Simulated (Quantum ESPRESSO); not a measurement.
K₂ScTlF₆, space group Fm-3m (No. 225):

```xyz
10
Lattice="0.0000 4.6736 4.6736 4.6736 0.0000 4.6736 4.6736 4.6736 0.0000" Properties=species:S:1:pos:R:3 pbc="T T T"
K      7.0105     7.0105     7.0105
K      2.3368     2.3368     2.3368
Sc     0.0000     0.0000     0.0000
Tl     4.6736     4.6736     4.6736
F      2.0321     4.6736     4.6736
F      7.3152     4.6736     4.6736
F      4.6736     2.0321     4.6736
F      4.6736     7.3152     4.6736
F      4.6736     4.6736     2.0321
F      4.6736     4.6736     7.3152
```
The geometry is a computed Materials Project entry, not a measured one. It is K2ScTlF6 in Fm-3m; whether this form has been observed was not checked. Stability against distortions was not tested. The run has no spin polarisation.

| site | Wyckoff letter | site symmetry |
|---|---|---|
| K | c | -43m |
| Sc | a | m-3m |
| Tl | b | m-3m |
| F | e | 4mm |

Cores are frozen. Against all-electron runs on small test molecules, this scheme's |Vzz| missed by −6 to +4 % (−29 % in KF) on F.

Q: Where does symmetry force the field gradient to vanish or to be axial, and what does the PAW reconstruction of the field gradient on a scalar-relativistic PBE ground state (a modified build of Quantum ESPRESSO, JTH datasets) give?

A: 
| site | by symmetry | Vzz (a.u.) | η_Q |
|---|---|---|---|
| K | vanishes (cubic site) | 0 | – |
| Sc | vanishes (cubic site) | 0 | – |
| Tl | vanishes (cubic site) | 0 | – |
| F | axial, η = 0 (an axis of order 3 or more) | 0.244 | 0.00 |
